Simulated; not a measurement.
# Bethe-Salpeter calculation for Si3N4 (I-43d)

How strongly are electron and hole bound in Si3N4 (I-43d), and what does that do to ε₂?

Main program and level: unnamed code; G0W0 and the Bethe-Salpeter equation on LDA, plane waves, PAW.

## 1. Set-up

It takes space group I-43d (No. 220, cubic). The conventional cell has a = 6.475 Å, b = 6.475 Å, c = 6.475 Å, α = 90.00°, β = 90.00°, γ = 90.00°. Nearest to Si lie 4 N at 1.75 Å. N has 3 Si at 1.75 Å nearest. Farther neighbours and most contacts between anions are not listed.

As a file:

```
Si N
1.0
    -3.23735    3.23735    3.23735
     3.23735   -3.23735    3.23735
     3.23735    3.23735   -3.23735
Si N
6 8
Direct
  0.25000 0.12500 0.87500
  0.87500 0.25000 0.12500
  0.75000 0.37500 0.62500
  0.62500 0.75000 0.37500
  0.12500 0.87500 0.25000
  0.37500 0.62500 0.75000
  0.56280 0.56280 0.56280
  0.43720 0.50000 0.00000
  0.50000 0.00000 0.93720
  0.00000 0.43720 0.50000
  0.93720 0.50000 0.00000
  0.06280 0.06280 0.06280
  0.00000 0.93720 0.50000
  0.50000 0.00000 0.43720
```

The cell and positions come from the Crystallography Open Database and are kept as given unless a step says otherwise. This is not the form that Si3N4 usually takes at ambient conditions. The default PAW set here is soft_2. Its files were made with PBE.

## 2. The shift of the conduction bands

G0W0 replaces the xc potential by the self-energy, built once from these orbitals. Only a window of levels is corrected, while the sums run over the empty bands that the input names.

This step: G0W0 on LDA, plane waves, PAW.

Input file input.yaml:

```yaml
crystal:
  lattice:
    - [-3.23735, 3.23735, 3.23735]
    - [3.23735, -3.23735, 3.23735]
    - [3.23735, 3.23735, -3.23735]
  atoms:
    - { symbol: Si, position: [0.25, 0.125, 0.875] }
    - { symbol: Si, position: [0.875, 0.25, 0.125] }
    - { symbol: Si, position: [0.75, 0.375, 0.625] }
    - { symbol: Si, position: [0.625, 0.75, 0.375] }
    - { symbol: Si, position: [0.125, 0.875, 0.25] }
    - { symbol: Si, position: [0.375, 0.625, 0.75] }
    - { symbol: "N", position: [0.5628, 0.5628, 0.5628] }
    - { symbol: "N", position: [0.4372, 0.5, 0.0] }
    - { symbol: "N", position: [0.5, 0.0, 0.9372] }
    - { symbol: "N", position: [0.0, 0.4372, 0.5] }
    - { symbol: "N", position: [0.9372, 0.5, 0.0] }
    - { symbol: "N", position: [0.0628, 0.0628, 0.0628] }
    - { symbol: "N", position: [0.0, 0.9372, 0.5] }
    - { symbol: "N", position: [0.5, 0.0, 0.4372] }
kpoints:
  mp_grid: { grid: [4, 4, 4] }
hamiltonian:
  xc: lda
scf:
  occupations: { method: fixed }
gw:
  n_empty_bands: 623
  ecut_chi: 160.0
  qp_bands: [v4, c4]
  qp_kpoints: band_edges
  screening: { model: contour_deformation }
```

Run with:

```bash
$ dft run input.yaml --threads 3 --pin off --max-ram 92160MiB --backend cuda --events-out ev --progress --plain --runs-dir out --devices 1 --max-vram 13GiB
```

Numbers of over 12 decimals in the logs are rounded to 6 here.

Log:

```text
GPUs: using 1 of 1 available (devices: 1).
Engine: dft, x86_64-unknown-linux-gnu
Pseudopotentials: kind: paw
Pseudopotential: Si, paw, valence charge 4, recommended cutoff 420 eV (normal), Si.paw
Pseudopotential: N, paw, valence charge 5, recommended cutoff 420 eV (normal), N.paw
Functional definition: SPW92
  exchange = slater_x
  correlation = pw_c
device memory: the entry about to start is reckoned to put 2.5 GiB on a device that reports 58.9 GiB free (of which the cap on the GPU budget leaves the run 13.0 GiB)
GPU FFT provider: cuFFT
GPU libraries: cuBLAS 13.8.2, cuFFT 12.4.0, cuSOLVER 12.3.4
Crystal: 14 atoms, lattice volume = 135.715 Å³
Basis set: ecut = 420 eV, 2659 PW (Γ)
Bands: 46, of which v1, the nominal top of the filled ones, is band 32 counted from 1 (31 counted from 0)
Symmetry: 24 space group operations
Space group: I-43d (ITA 220), of the structure as read, at distance tolerance 5.1e-5 Å
k-points: 8 of 64 (time reversal used)
Non-local potential: Si, projectors of the file, l = 0: 2, l = 1: 2, l = 2: 2
Non-local potential: N, projectors of the file, l = 0: 2, l = 1: 2, l = 2: 1
PAW form: soft (Blöchl's): semilocal exchange-correlation on the pseudo side does not see the compensation charge
PAW frozen core: Si, regenerated for the run's functional, and the local potential with it (the file was generated under x = pbe(κ = 0.804, μ = 0.219515), c = pbe(β = 0.066725))
PAW frozen core: N, regenerated for the run's functional, and the local potential with it (the file was generated under x = pbe(κ = 0.804, μ = 0.219515), c = pbe(β = 0.066725))
PAW one-centre angular grid: Si, 110 points (default); XC on 64 Gauss nodes
[...]
k-point 7: bands = [... 28 lower, 7.1239, 7.1239, 7.8367, 7.8367, 14.2965, 14.2965, 14.2965, 14.2965, ... 10 higher]
--- G₀W₀: contour deformation, 6 samples at zero and on the imaginary axis and 2 off it, 64 q-points, 623 empty bands' worth ---
  eigenvalues of the whole cell's RPA ε∞ on this k-mesh (on a slab, of 1 + 4πα/V) = 4.5323, 4.5323, 4.5323; static W/v taken at q = 0 is 0.220638
  bands read: the sum over 655 bands ends inside a degenerate multiplet in 5 slots, whose members it reads at an even weight; the widest, k=7: bands 653 to 658 (counted from 1) at 3/6 each
  gw.qp_kpoints: band_edges: 8 of 8 stored k-points solved, in 1 pass; an edge of the gap read off the rows below is read off those points alone
    ik  band        ε_KS         Σx   Σc(E_QP)       V_xc       Z   E_QP_lin       E_QP  E_QP is
     0    29      8.8931   -21.6220     3.0894   -17.7865  0.7848     8.1423     8.1470  root
     0    30      8.8931   -21.6220     3.0894   -17.7865  0.7848     8.1423     8.1470  root
     0    31      8.8931   -21.6220     3.0894   -17.7865  0.7848     8.1423     8.1470  root
     0    32      8.9929   -21.7001     3.1714   -17.7628  0.7845     8.2221     8.2271  root
     0    33     13.5130    -6.8946    -4.5260   -12.3737  0.8299    14.4724    14.4662  root
     0    34     13.5130    -6.8946    -4.5260   -12.3737  0.8299    14.4724    14.4662  root
     0    35     13.6164    -8.8396    -4.5321   -14.3851  0.8211    14.6369    14.6299  root
     0    36     13.6164    -8.8396    -4.5321   -14.3851  0.8211    14.6369    14.6299  root
[...]
7    33     14.2965    -6.8548    -4.7311   -12.5598  0.8257    15.2775    15.2704  root
     7    34     14.2965    -6.8548    -4.7311   -12.5598  0.8257    15.2775    15.2704  root
     7    35     14.2965    -6.8548    -4.7311   -12.5598  0.8257    15.2775    15.2704  root
     7    36     14.2965    -6.8548    -4.7311   -12.5598  0.8257    15.2775    15.2704  root
[key lines of the parts left out:]
SCF converged after 6 iterations
Free energy (F): -6659.503748 eV
Fermi energy:    9.041826 eV
```

Wall time 41 s (1 × NVIDIA H100 80GB HBM3 (shared by 6 runs) with 3 threads of AMD EPYC 7R13 (Zen 3), shared host); peak memory 2 GiB.

In the SCF lines HF is the Harris–Foulkes energy and dr2 the Hartree energy of the density residual, in eV; the loop may stop once dr2 is under the threshold and the program's other checks hold. Hψ counts applications of the Hamiltonian.

This step gave:

| Property | Result |
| --- | --- |
| bands summed | 655 |
| RPA ε∞ on this mesh (eigenvalues) | 4.532, 4.532, 4.532 |
| plane waves in the screening matrix | 627 |
| q-points in the mesh | 64 |
| G0W0 gap on the mesh | 5.598 eV |
| k of the valence top | 0, 0, -0.5 |
| k of the conduction bottom | 0.25, 0.25, -0.25 |
| starting gap on the mesh | 3.949 eV |
| Z at the valence top | 0.7847 |
| Z at the conduction bottom | 0.8332 |
| least direct G0W0 gap on the computed points | 5.832 eV |

The gap on the mesh goes from 3.95 eV to 5.60 eV, a correction of +1.65 eV. Between the two edge states, bare exchange in place of the xc potential would open the gap by 9.22 eV, and correlation takes back 7.57 eV.

The least gap on the mesh changes by +1.649 eV and the levels at the start's least direct gap part by 1.691 eV; the latter is taken as a rigid shift (scissors) of the empty bands in the next step.

## 3. The Bethe-Salpeter equation

Light makes an electron and a hole together. The Bethe-Salpeter equation adds their screened attraction and their exchange, in a window of bands around the gap. The screening is rebuilt for this mesh, statically, with 220 empty bands and 150 eV, which need not match the G0W0 run that gave the shift.

This step: Bethe-Salpeter equation with static RPA screening on LDA, plane waves, PAW.

Changes to input.yaml since step 2:

```diff
@@ -27,6 +27,14 @@
 gw:
-  n_empty_bands: 623
-  ecut_chi: 160.0
-  qp_bands: [v4, c4]
-  qp_kpoints: band_edges
-  screening: { model: contour_deformation }
+  n_empty_bands: 220
+  ecut_chi: 150
+  qp_bands: [v1, c1]
+  qp_kpoints: []
+  bse:
+    transition_bands: [v16, c8]
+    qp_source: scissors
+    spin: both
+    broadening: 0.15
+    e_max: 12
+    de: 0.1
+    n_excitons: 12
+    scissors: 1.691
```

Log:

```text
GPUs: using 1 of 1 available (devices: 1).
[...]
GPU FFT provider: cuFFT
GPU libraries: cuBLAS 13.8.2, cuFFT 12.4.0, cuSOLVER 12.3.4
Crystal: 14 atoms, lattice volume = 135.715 Å³
Basis set: ecut = 420 eV, 2659 PW (Γ)
Bands: 46, of which v1, the nominal top of the filled ones, is band 32 counted from 1 (31 counted from 0)
[... 1 set-up line left out ...]
[...]
k-points: 8 of 64 (time reversal used)
[...]
GPU buffer pool allocated for 64000 grid points (all kernels)
[...]
SCF iter   1: F=—  HF=-6659.554731 eV  |F-HF|=—  |Δ(HF+E_count)|=         —  Δρ=1.10e-2  dr2=1.65e-1  ethr=1.77e-3  ⟨swp⟩=5.0  Hψ=1510  notcnv=0  defer=86
[...]
SCF iter   6: F=-6659.503748 eV  HF=-6659.503748 eV  |F-HF|=4.11e-10  |Δ(HF+E_count)|=   5.71e-8  Δρ=2.80e-6  dr2=9.27e-9  ethr=1.56e-10  ⟨swp⟩=11.8  Hψ=1571  notcnv=0
SCF 1 converged in 6 iterations: F = -6659.503748 eV  dr2 = 9.27e-9
[...]
NSCF: frozen V_eff on 8 k-points
[...]
G₀W₀ screening: q 1/8
[... further progress lines ...]
BSE kernel: spin channel 1/2
BSE solve: spin channel 1/2
BSE kernel: spin channel 2/2
BSE solve: spin channel 2/2
SCF converged after 6 iterations
Free energy (F): -6659.503748 eV
[...]
Internal energy: -6659.503748 eV  (E = F + TS)
E sigma→0 (E₀):  -6659.503748 eV
Fermi energy:    9.041826 eV
[...]
--- Band table (eV; the first three rows and the last of 8) ---
  k-point 0: bands = [... 28 lower, 8.8931, 8.8931, 8.8931, 8.9929, 13.5130, 13.5130, 13.6164, 13.6164, ... 10 higher]
  k-point 1: bands = [... 28 lower, 8.1478, 8.4885, 8.9627, 8.9731, 13.1138, 13.2519, 14.0578, 14.4502, ... 10 higher]
  k-point 2: bands = [... 28 lower, 7.7580, 7.7580, 9.0418, 9.0418, 13.8603, 13.8603, 14.8968, 14.8968, ... 10 higher]
  k-point 7: bands = [... 28 lower, 7.1239, 7.1239, 7.8367, 7.8367, 14.2965, 14.2965, 14.2965, 14.2965, ... 10 higher]
--- G₀W₀: static screening alone, 64 q-points, 220 empty bands' worth ---
[...]
no quasiparticle row is asked (gw.qp_kpoints: []): no self-energy is formed
--- BSE, the full Hamiltonian: transition bands 17..40 (1-based), QP source scissors Δ = 1.6910 eV, η = 0.1500 eV ---
  direct gap over the transition bands E_g = 5.8317 eV
  independent-particle ε₂ (isotropic): the first peak in photon energy that reaches 0.5 of the largest value on the photon grid stands at 7.8000 eV
  singlet: D = 8392 transitions (at most N_k N_v N_c = 64·18·12), matrices of 46.95 MB by symmetry, their asymmetry as assembled 3.77e-13
    solver: dense (8392 poles)
    ε₂ (isotropic): the first peak in photon energy that reaches 0.5 of the largest value on the photon grid stands at 7.2000 eV
    lowest excitons Ω (binding E_g − Ω): Ω1 = 5.2636 eV (0.5681 eV) Ω2 = 5.2636 eV (0.5681 eV) Ω3 = 5.2636 eV (0.5681 eV)
  triplet (exchange-off; dark — its exciton energies are the physical product): D = 8392 transitions (at most N_k N_v N_c = 64·18·12), matrices of 46.95 MB by symmetry, their asymmetry as assembled 3.80e-13
    solver: dense (8392 poles)
[...]
```

Run time: 18 s. Hardware: 1 × NVIDIA H100 80GB HBM3 (shared by 6 runs) with 3 threads; peak memory 1.9 GiB.

bse_excitons.tsv:

```text
# bse excitons: channel = singlet, n_excitons = 12 (ranked ascending in energy_ev)
# transition_bands = [17, 40] (1-based inclusive; [v16, c8]), kernel dimension D = 8392 (at most N_k N_v N_c = 64 x 18 x 12), memory of the matrices that symmetry leaves = 46950752 bytes
# qp_source = scissors, shift_ev = 1.691000
# broadening_ev = 0.150000
# hamiltonian = full (excitation and de-excitation coupled)
# exchange_cutoff = 840.000 eV
# solver = dense
# direct_gap_ev = 5.831677
# matrix_asymmetry = 3.770546e-13
# rank	energy_ev	weight_ang2	binding_ev
1	5.263590	9.441326e-3	0.568087
2	5.263590	9.441326e-3	0.568087
3	5.263590	9.441326e-3	0.568087
4	5.298637	0.000000e0	0.533039
5	5.298637	0.000000e0	0.533039
6	5.298637	0.000000e0	0.533039
7	5.346256	0.000000e0	0.485420
8	5.346256	0.000000e0	0.485420
9	5.376053	0.000000e0	0.455624
10	5.376053	0.000000e0	0.455624
11	5.376053	0.000000e0	0.455624
12	5.394238	0.000000e0	0.437439
```

bse_excitons_triplet.tsv:

```text
# bse excitons: channel = triplet (dark — its exciton energies are the physical product), n_excitons = 12 (ranked ascending in energy_ev)
# transition_bands = [17, 40] (1-based inclusive; [v16, c8]), kernel dimension D = 8392 (at most N_k N_v N_c = 64 x 18 x 12), memory of the matrices that symmetry leaves = 46950752 bytes
# qp_source = scissors, shift_ev = 1.691000
# broadening_ev = 0.150000
# hamiltonian = full (excitation and de-excitation coupled)
# exchange_cutoff = none
# solver = dense
# direct_gap_ev = 5.831677
# matrix_asymmetry = 3.795174e-13
# rank	energy_ev	weight_ang2	binding_ev
1	5.213366	0.000000e0	0.618311
2	5.213366	0.000000e0	0.618311
3	5.213366	0.000000e0	0.618311
4	5.214948	3.663183e-3	0.616729
5	5.214948	3.663183e-3	0.616729
6	5.214948	3.663183e-3	0.616729
7	5.282142	0.000000e0	0.549535
8	5.282142	0.000000e0	0.549535
9	5.322737	0.000000e0	0.508940
10	5.322737	0.000000e0	0.508940
11	5.322737	0.000000e0	0.508940
12	5.339273	0.000000e0	0.492404
```

This step gave:

* RPA ε∞ on this mesh (eigenvalues): 4.527, 4.527, 4.527
* lowest singlet exciton: 5.264 eV
* binding of the lowest state below the direct gap: 0.5681 eV
* direct gap of the transition levels: 5.832 eV
* transitions in the window: 8392
* lowest triplet exciton: 5.213 eV
* triplet binding: 0.6183 eV

The binding is 1.3 times the screened Coulomb term of one mesh cell (0.44 eV), so it is not shown settled.

The lowest singlet stands at 5.264 eV, 0.568 eV under the least direct gap on its mesh.

The ε₂ has structure finer than the step of the table below, so its rows give means over 0.5 eV, whole bins alone (the curve runs from 0 to 12 eV). Peaks (eV: height): BSE xx=yy=zz 7.20: 7.06, 8.10: 6.29, 9.60: 7.00; no interaction, no local fields xx=yy=zz 8.70: 6.17, 10.60: 7.17.

Lorentzian half-width 0.15 eV; transition window only. Limits: finite bands, cutoff and mesh; exciton not shown settled in the k mesh. The ε₂ by photon energy; means over each step:

```
photon energy (eV)  BSE xx=yy=zz  no interaction, no local fields xx=yy=zz
               0.5       0.00456                                   0.00305
               1.0       0.00935                                   0.00621
               1.5        0.0146                                   0.00963
               2.0        0.0208                                    0.0134
               2.5        0.0282                                    0.0179
               3.0        0.0379                                    0.0232
               3.5        0.0510                                    0.0300
               4.0        0.0705                                    0.0390
               4.5         0.103                                    0.0517
               5.0         0.181                                    0.0722
               5.5         0.484                                     0.122
               6.0          1.27                                     0.275
               6.5          2.27                                     0.665
               7.0          5.37                                     0.963
               7.5          5.32                                      2.13
               8.0          5.89                                      3.85
               8.5          4.72                                      5.35
               9.0          5.44                                      4.75
               9.5          6.30                                      4.49
              10.0          5.38                                      4.75
              10.5          3.62                                      6.44
              11.0          2.70                                      5.82
              11.5          2.04                                      4.83
```

## 4. Results

- direct gap of the transition levels: 5.832 eV
- lowest singlet exciton: 5.264 eV (not shown settled in the k mesh)
- binding of the lowest state below the direct gap: 0.568 eV (not shown settled in the k mesh)
- lowest triplet exciton: 5.213 eV (not shown settled in the k mesh)
- BSE settings: 4×4×4 mesh, bands v16 to c8, scissors 1.691 eV, screening to 150 eV, broadening 0.15 eV
- known limits: not at the basis limit

**Reading.** The lowest singlet lies at 5.264 eV, 0.568 eV below the direct gap of 5.832 eV; all 12 listed states are dark or nearly so. The lowest triplet lies 50 meV below the lowest singlet, which need not be its partner. Averaged over the axes and within the window, the tallest peak of ε₂ lies at 10.6 eV without the electron-hole interaction and at 7.2 eV with it (not always the same feature), and its height goes from 7.2 to 7.1; the share of the area under ε₂ that lies below the direct gap goes from 1 % (broadening alone) to 2 %. One cell of this mesh carries a screened Coulomb term of about 0.44 eV (Madelung constant of a cube times e² over ε∞ and the supercell's size), and the binding is 1.3 times that, so this mesh alone does not show it settled. A rigid shift treats all transitions alike. In the G0W0 table the openings from the upper filled bands to the empty bands at the same k run from +1.68 to +1.95 eV (median +1.81), where the shift is +1.69 eV, so peaks stand off by such differences. Screening is static and electronic alone, with no phonons, and the spectrum holds only transitions inside the band window.

[Paths, hosts, dates, memory and timing lines, banners, echoed tables and standing remarks are left out of the program output.]

[Logs are printed without paths, hosts, clocks, repeated set-up lines and the standing remarks that a program may print on its own settings, such as how far it seeks lower states.]

[Runs of the session that timed out or met a known fault of the program may be left out.]

[Cells called generated may have been cut or substituted from an entry of the Crystallography Open Database or the Materials Project.]

[Hosts, paths, dates, database ids (printed as entryN), source tags and the programs' standing remarks are cut or masked in the printed files.]
